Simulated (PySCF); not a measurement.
Gas-phase reaction: 3 VOF₃ + 3 F₂ → 3 VF₅ + O₃

Computed with PySCF (xtb for GFN2) and rigid-rotor harmonic-oscillator thermochemistry at 1 bar. † marks an energy on the PBE0/def2-TZVP geometry and frequencies; other levels use their own. MP2 freezes the core. 6-31G* has spherical d functions here. All species are closed-shell singlets. B3LYP is the form with VWN-RPA correlation. MP2 isn't extrapolated to the basis-set limit; its ΔH°(298 K) is -274.0 kJ in def2-SVP and -331.6 kJ in def2-TZVPP. The harmonic model lacks anharmonicity and excited electronic states, which grow with temperature; levels with a mode under 35 cm⁻¹ are left out. Strong static correlation: O₃. Soft modes under 120 cm⁻¹ make the harmonic entropy rough for VF₅.

```csv
level,"ΔE electronic, kJ","ΔH°(298 K), kJ","ΔS°(298 K), J/K","ΔG°(1000 K), kJ"
B3LYP/6-31G*,-648,-640,-304,-344
GFN2-xTB,-1076,-1063,-314,-756
HF/6-31G*,-435,-426,-312,-122
M06-2X/def2-TZVP†,-571,-562,-303,-267
MP2/def2-SVP†,-282,-274,-303,22
MP2/def2-TZVPP†,-340,-332,-303,-36
PBE/def2-TZVP†,-703,-695,-303,-399
r2SCAN/def2-TZVP†,-747,-739,-303,-443
ωB97X-V/def2-TZVP†,-593,-585,-303,-289
```
ΔH° is lowest at GFN2-xTB and highest at MP2/def2-SVP†. No reference value is set beside these.
